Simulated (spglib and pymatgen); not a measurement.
Space group C2/c (No. 15); a = 17.2235 Å, b = 9.3432 Å, c = 9.4907 Å, α = γ = 90.00°, β = 123.43°

```csv
atom,site,symmetry,x,y,z
Y,4e,2,0.0000,0.0347,0.2500
Ag,8f,1,0.3474,0.1169,0.2253
Ag,4e,2,0.0000,0.4300,0.2500
P,8f,1,0.0977,0.2421,0.0678
S,8f,1,0.0413,0.1760,0.5790
S,8f,1,0.1345,0.2360,0.3131
S,8f,1,0.1251,0.4462,0.0226
S,8f,1,0.1673,0.0937,0.0191
```

Task: List the spots of the zero-order Laue zone for the beam along [010].

Result: one of each Friedel pair, out to 0.59 1/Å (kinematic intensities, thin crystal, no double diffraction; above 0.5 % of the strongest):

```tsv
hkl	g (1/Å)	d (Å)	I (%)
200	0.139	7.187	55
2 0 -2	0.211	4.745	3.6
002	0.252	3.960	9.0
400	0.278	3.594	47
202	0.349	2.865	11
6 0 -2	0.349	2.865	24
600	0.417	2.396	77
4 0 -4	0.421	2.373	2.3
2 0 -4	0.444	2.253	100
6 0 -4	0.444	2.253	28
402	0.468	2.139	33
8 0 -2	0.468	2.138	39
004	0.505	1.980	72
8 0 -4	0.505	1.980	70
800	0.557	1.797	30
204	0.593	1.686	34
```

Coordinates from mp-561467 of the Materials Project (computed, not measured). Analysis: spglib and pymatgen, 0.01 Å.
